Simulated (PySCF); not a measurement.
Gas-phase reaction: 4 GeHCl3 → 3 GeCl2 + GeH4 + 3 Cl2

Energies from PySCF, thermal terms from the rigid-rotor harmonic-oscillator model, ideal gas at 1 bar. † marks an energy on the PBE0/def2-TZVP geometry and frequencies; other levels use their own. MP2 and CCSD(T) freeze the core. All species are closed-shell singlets. B3LYP is the form with VWN-RPA correlation. Ge: all electrons, no relativistic terms. MP2 isn't extrapolated to the basis-set limit; its ΔH°(298 K) is 1221.3 kJ in def2-SVP and 1183.9 kJ in def2-TZVPP. CCSD(T) isn't extrapolated to the basis-set limit; its ΔH°(298 K) is 1120.0 kJ in def2-SVP and 1104.7 kJ in def2-TZVPP. The harmonic model lacks anharmonicity and excited electronic states, which grow with temperature; levels with a mode under 35 cm⁻¹ are left out.

```
level               ΔE electronic, kJ  ΔH°(298 K), kJ  ΔS°(298 K), J/K  ΔG°(1600 K), kJ
------------------  -----------------  --------------  ---------------  ---------------
B3LYP/def2-TZVP†                  935             917              454              234
BLYP/def2-TZVP†                   831             813              454              130
CCSD(T)/def2-SVP†                1137            1120              454              436
MP2/def2-SVP†                    1238            1221              454              538
MP2/def2-TZVPP†                  1201            1184              454              500
PBE/def2-SVP                     1010             993              452              312
PBE/def2-TZVP†                    948             931              454              247
PBE0/def2-QZVP†                  1038            1021              454              338
r2SCAN/def2-TZVP†                1093            1076              454              392
LDA/def2-TZVP†                   1061            1044              454              360
ωB97X-V/def2-TZVP†               1109            1092              454              408
```
ΔH° is lowest at BLYP/def2-TZVP† and highest at MP2/def2-SVP†. No reference value is set beside these.
